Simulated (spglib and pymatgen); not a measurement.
# Zn3PBr3 in Pm

Space group Pm (No. 6); a = 6.5971 Å, b = 4.0066 Å, c = 6.9334 Å, α = 90.00°, β = 90.63°, γ = 90.00°

```json
[
 {"atom": "Zn", "site": "1a", "symmetry": "m", "x": "0.4741", "y": "0.0000", "z": "0.2994"},
 {"atom": "Zn", "site": "1b", "symmetry": "m", "x": "0.5005", "y": "0.5000", "z": "0.8747"},
 {"atom": "Zn", "site": "1b", "symmetry": "m", "x": "0.0262", "y": "0.5000", "z": "0.1511"},
 {"atom": "P", "site": "1b", "symmetry": "m", "x": "0.3709", "y": "0.5000", "z": "0.1774"},
 {"atom": "Br", "site": "1a", "symmetry": "m", "x": "0.8693", "y": "0.0000", "z": "0.3286"},
 {"atom": "Br", "site": "1b", "symmetry": "m", "x": "0.8672", "y": "0.5000", "z": "0.8323"},
 {"atom": "Br", "site": "1a", "symmetry": "m", "x": "0.3878", "y": "0.0000", "z": "0.6700"}
]
```

Question: Decompose the zone-centre vibrations into irreducible representations and say which are IR or Raman active.

Answer: Point group m, 7 atoms in the primitive cell, 21 modes. Γ = 14A' + 7A''. Acoustic: 2A' + A''. IR active: 12A' + 6A''. Raman active: 12A' + 6A''. Silent: none. (Labels as in phonopy's character tables, standard setting.)

Coordinates from mp-1215629 of the Materials Project (computed, not measured). By spglib and pymatgen, symprec 0.01 Å.
